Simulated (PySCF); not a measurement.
Gas-phase reaction: GaH3 + C5H8 (cyclic) ⇌ Ga(CH3)3 + C2H2 (acetylene)

Energies from PySCF, thermal terms from the rigid-rotor harmonic-oscillator model, ideal gas at 1 bar. † marks an energy on the PBE0/def2-TZVP geometry and frequencies. MP2 and CCSD(T) freeze the core. All species are closed-shell singlets. Ga: all electrons, no relativistic terms. GaH3: computed as isolated molecules; such fragments, hydroxides, amides, oligomers or adducts are transient or little studied in the gas. MP2 isn't extrapolated to the basis-set limit. CCSD(T) isn't extrapolated to the basis-set limit.

| level | ΔH°(298 K), kJ |
|---|---|
| BLYP/def2-TZVP† | 18 |
| CCSD(T)/def2-SVP† | 77 |
| M06-2X/def2-TZVP† | 22 |
| MP2/def2-SVP† | ___ |
| MP2/def2-TZVPP† | ___ |
| PBE/def2-TZVP† | 53 |
| ωB97X-V/def2-TZVP† | ___ |

Problem. Complete the blanks.

Solution. 
- MP2/def2-SVP†, ΔH°(298 K), kJ: 65
- MP2/def2-TZVPP†, ΔH°(298 K), kJ: 23
- ωB97X-V/def2-TZVP†, ΔH°(298 K), kJ: 63
